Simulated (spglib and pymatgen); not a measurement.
# Re2Mo3C: one structure

The cell below is in an arbitrary setting: basis, origin, orientation and order of atoms are not standard.

```xyz
24
Lattice="6.9484 0.0000 6.9484 6.9484 6.9484 6.9484 -6.9484 6.9484 0.0000" Properties=species:S:1:pos:R:3 pbc="T T T"
C      6.0268     0.6565     6.1435
C      2.5526     5.8678     4.4064
C      0.8155     2.3936     2.6693
C     -2.6587     4.1307     0.9322
Mo     8.9451     7.6049    10.1735
Mo    11.2381     7.0490    11.9106
Mo     2.5526     9.8978     8.4364
Mo     3.1085     4.6865     6.1435
Mo     4.8456     2.3936     6.6994
Mo     0.8155     6.4236     5.5876
Mo     3.7339    12.2603     9.6177
Mo     1.3714     4.1307     3.8505
Mo    -0.9216     3.5748     2.1134
Mo    -0.3657     8.7861     4.4064
Mo     5.4709     5.8678     7.3247
Mo     0.2597     1.2124     0.9322
Re     2.1470     8.9364     5.7379
Re     5.6212    11.4846    11.7603
Re     2.9582     7.1993     7.4750
Re     4.6953     8.0104     9.2121
Re    -0.5160     6.2733     3.0749
Re     0.4100    10.6735     6.5491
Re     8.1695     5.4622     8.2862
Re     3.8841     2.7992     4.0008
```

Reduce this cell to its standard setting and name the space group.

Cubic, point group 432, Pearson symbol cP24; the primitive cell holds 24 atoms. Sites, in one of the equivalent choices of origin:

Space group P4₁32 (No. 213); a = 6.9484 Å, b = 6.9484 Å, c = 6.9484 Å, α = 90.00°, β = 90.00°, γ = 90.00°

```
atom  site  symmetry       x       y       z
----  ----  --------  ------  ------  ------
Re      8c       .3.  0.0666  0.0666  0.0666
Mo     12d       ..2  0.1250  0.2050  0.4550
C       4a       .32  0.3750  0.3750  0.3750
```

Coordinates from mp-1190846 of the Materials Project (computed, not measured). Worked out with spglib and pymatgen to 0.01 Å.
